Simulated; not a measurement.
Planning a run of the program on Selenium (P3_121, 3 atoms a cell). The input:

```yaml
crystal:
  lattice:
    - [4.3662, 0.0, 0.0]
    - [-2.1831, 3.781240118, 0.0]
    - [0.0, 0.0, 4.9536]
  atoms:
    - { symbol: Se, position: [0.2254, 0.0, 0.3333333333] }
    - { symbol: Se, position: [0.0, 0.2254, 0.6666666667] }
    - { symbol: Se, position: [0.7746, 0.7746, 0.0] }
kpoints:
  mp_grid: { grid: [6, 6, 4] }
hamiltonian:
  xc: pbe
  pseudopotentials: { kind: paw, paw: { folder: soft_1 } }
scf:
  occupations: { method: fixed }
gw:
  n_empty_bands: 964
  ecut_chi: 100
  qp_bands: [v2, c2]
  qp_kpoints: band_edges
  screening: { model: contour_deformation }
```

```sh
dft run input.yaml --threads 2 --pin off --max-ram 92160MiB --backend cuda --events-out ev --progress --plain --runs-dir out --devices 1 --max-vram 13GiB
```

**Question.** How long will it take on 1 × NVIDIA H100 80GB HBM3 (shared by 6 runs) with 2 threads of AMD EPYC 7R13 (Zen 3), shared host, and how much memory?

It took 2.6 min; on shared hardware allow 77 s to 5.2 min. Peak host memory was 2.9 GiB. The sizes that set the cost: 1583 plane waves a state, 24 irreducible k points, 988 bands summed, 201 plane waves in the screening and 7 SCF cycles.

The screening grows as filled bands × empty bands × pairs of k points, times the square of the screening basis for the matrix.

[Paths, hosts, dates, memory and timing lines, banners, echoed tables and standing remarks are left out of the program output.]

[Logs are printed without paths, hosts, clocks, repeated set-up lines and the standing remarks that a program may print on its own settings, such as how far it seeks lower states.]

[Runs of the session that timed out or met a known fault of the program may be left out.]

[Cells called generated may have been cut or substituted from an entry of the Crystallography Open Database or the Materials Project.]

[Hosts, paths, dates, database ids (printed as entryN), source tags and the programs' standing remarks are cut or masked in the printed files.]
